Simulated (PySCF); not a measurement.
Gas-phase reaction: SnH2 + SnF2 + 2 H2 → 2 SnH3F

Energies from PySCF (xtb for GFN2), thermal terms from the rigid-rotor harmonic-oscillator model, ideal gas at 1 bar. † marks an energy on the PBE0/def2-TZVP geometry and frequencies; other levels use their own. All species are closed-shell singlets. B3LYP is the form with VWN-RPA correlation. Sn: scalar-relativistic def2 core potential, no spin-orbit coupling. SnH2, SnH3F: computed as isolated molecules; such fragments, hydroxides, amides, oligomers or adducts are transient or little studied in the gas. The harmonic model lacks anharmonicity and excited electronic states, which grow with temperature; levels with a mode under 35 cm⁻¹ are left out.

ΔH° and ΔS° at 298 K: B3LYP/def2-TZVP† 5 kJ, -243 J/K; BLYP/def2-TZVP† 42 kJ, -243 J/K; GFN2-xTB 195 kJ, -246 J/K.

Problem. With the heat capacities included, give log10 K (1 bar) at 800, 1000, 1200, 1600, 2500 K from B3LYP/def2-TZVP†, BLYP/def2-TZVP†, GFN2-xTB.

Solution. 
```tsv
T (K)	B3LYP/def2-TZVP†	BLYP/def2-TZVP†	GFN2-xTB
800	-13.2	-15.7	-25.7
1000	-13.2	-15.1	-23.1
1200	-13.1	-14.8	-21.3
1600	-13.0	-14.2	-19.1
2500	-12.6	-13.4	-16.4
```
